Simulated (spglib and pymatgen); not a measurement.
```cif
data_As8Cu4O16
_chemical_formula_sum 'Cu4 As8 O16'
_space_group_name_H-M_alt 'P42/mbc'
_space_group_IT_number 135
_space_group_name_Hall '-P 4c 2ab'
_cell_length_a 8.88918
_cell_length_b 8.88918
_cell_length_c 5.64086
_cell_angle_alpha 90.000
_cell_angle_beta 90.000
_cell_angle_gamma 90.000
loop_
_atom_site_label
_atom_site_type_symbol
_atom_site_symmetry_multiplicity
_atom_site_Wyckoff_symbol
_atom_site_fract_x
_atom_site_fract_y
_atom_site_fract_z
_atom_site_occupancy
Cu1 Cu 4 d 0.00000 0.50000 0.25000 1
As1 As 8 h 0.15739 0.20760 0.00000 1
O1 O 8 h 0.12160 0.40760 0.00000 1
O2 O 8 g 0.29248 0.20752 0.25000 1
```

Do the factor-group analysis of the Γ-point phonons.

Point group 4/mmm, 28 atoms in the primitive cell, 84 modes. Γ = 5A1g + 7A2g + 7B1g + 5B2g + 9Eg + 3A1u + 5A2u + 5B1u + 3B2u + 13Eu. Acoustic: A2u + Eu. IR active: 4A2u + 12Eu. Raman active: 5A1g + 7B1g + 5B2g + 9Eg. Silent: 7A2g + 3A1u + 5B1u + 3B2u. (Labels as in phonopy's character tables, standard setting.)

State what symmetry allows for the dielectric, piezoelectric and elastic tensors.


```
Quantity                                                                                Value
------------------------  -------------------------------------------------------------------
Point group                                                                             4/mmm
Centre of inversion                                                                       yes
Chiral (Sohncke) group                                                                     no
Spontaneous polarisation                                                            forbidden
Dielectric tensor                                       2 independent; non-zero ε11, ε22, ε33
Piezoelectric tensor                                                                 all zero
Elastic tensor            6 independent; non-zero C11, C12, C13, C22, C23, C33, C44, C55, C66
```

(Cartesian frame: a along x, b in the xy plane; Voigt indices.)

Structure: Materials Project mp-22271, relaxed with DFT. By spglib and pymatgen, symprec 0.01 Å.
